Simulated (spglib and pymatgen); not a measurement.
**CaYMg6 structure problem**

This cell was written in a non-standard basis with a shifted origin.

```
CaYMg6
1.0
    5.22650     3.47550     5.71273
    0.00000     3.47550     5.71273
    5.22650    -3.47550     5.71273
Ca Mg Y
1 6 1
Direct
  0.46257   0.68535   0.76914
  0.29915   0.05089   0.43256
  0.44107   0.19945   0.79064
  0.96997   0.19945   0.26174
  0.77646   0.55757   0.95525
  0.76045   0.05089   0.97126
  0.95157   0.70735   0.28014
  0.27269   0.56511   0.45902
```

Question: What is the symmetry of this crystal? Give space group, standard cell and sites.

Answer: Orthorhombic, point group mm2, Pearson symbol oS16; the primitive cell holds 8 atoms. Sites, in one of the equivalent choices of origin:

Space group Amm2 (No. 38); a = 5.226 Å, b = 6.951 Å, c = 11.425 Å, α = 90.00°, β = 90.00°, γ = 90.00°

| atom | site | symmetry | x | y | z |
|---|---|---|---|---|---|
| Ca | 2a | mm2 | 0.0000 | 0.0000 | 0.9042 |
| Y | 2b | mm2 | 0.5000 | 0.5000 | 0.0940 |
| Mg | 4d | m.. | 0.0000 | 0.2356 | 0.1612 |
| Mg | 2a | mm2 | 0.0000 | 0.0000 | 0.4152 |
| Mg | 4e | m.. | 0.5000 | 0.2307 | 0.3369 |
| Mg | 2b | mm2 | 0.5000 | 0.5000 | 0.5903 |

Structure: Materials Project mp-1023319, relaxed with DFT. Worked out with spglib and pymatgen to 0.01 Å.
